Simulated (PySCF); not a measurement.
Gas-phase reaction: GaCl2NH2 ⇌ GaCl2 + NH2, at 1600 K and a standard pressure of 1 bar. Level: PBE/def2-TZVP†.

Energies from PySCF, thermal terms from the rigid-rotor harmonic-oscillator model, ideal gas at 1 bar. † marks an energy on the PBE0/def2-TZVP geometry and frequencies. Open shells (unrestricted): GaCl2 (multiplicity 2), NH2 (multiplicity 2); the rest are closed-shell singlets. Ga: all electrons, no relativistic terms. GaCl2NH2, GaCl2: computed as isolated molecules; such fragments, hydroxides, amides, oligomers or adducts are transient or little studied in the gas. The harmonic model lacks anharmonicity and excited electronic states, which grow with temperature; levels with a mode under 35 cm⁻¹ are left out. Soft modes under 120 cm⁻¹ make the harmonic entropy rough for GaCl2NH2, GaCl2.

| species | E (Ha) | H(1600 K) − E (kJ/mol) | S°(1600 K) (J/mol/K) |
|---|---|---|---|
| GaCl2NH2 | -2900.66486 | 237.3 | 528.3 |
| GaCl2 | -2844.69792 | 93.4 | 398.0 |
| NH2 | -55.82880 | 113.5 | 260.0 |
E: electronic energy; H − E holds the zero-point and thermal terms. 1 Ha = 2625.5 kJ/mol.

Q: Work out ΔH°, ΔS°, ΔG° and log10 K from these numbers.

A: 1. ΔE = 1×(-2844.69792) + 1×(-55.82880) − 1×(-2900.66486) = 0.13814 Ha = 362.7 kJ.
2. Δ(H − E) = 1×(93.4) + 1×(113.5) − 1×(237.3) = -30.4 kJ, so ΔH° = 332.3 kJ.
3. ΔS° = 1×(398.0) + 1×(260.0) − 1×(528.3) = 129.7 J/K; the number of gas molecules changes by +1.
4. ΔG° = ΔH° − TΔS° = 332.3 − 1600×(129.7)/1000 = 124.8 kJ.
5. log10 K = −ΔG°/(RT ln 10) = -4.07, with RT ln 10 = 30.63 kJ/mol; at standard pressures the reactants are favoured.
6. A shift of 10 kJ in ΔE would move log10 K by 0.33 here.
7. Lowering the total pressure from 1 bar to 0.01 bar multiplies the mole-fraction quotient K_x = K (p/p°)^(−Δn) by 10^2, which pushes the balance towards the products.
For scale, ΔH°(298 K) is 349 kJ at this level, 370 kJ at ωB97M-V/def2-TZVP†, and runs from 242 to 430 kJ over the 20 levels computed.
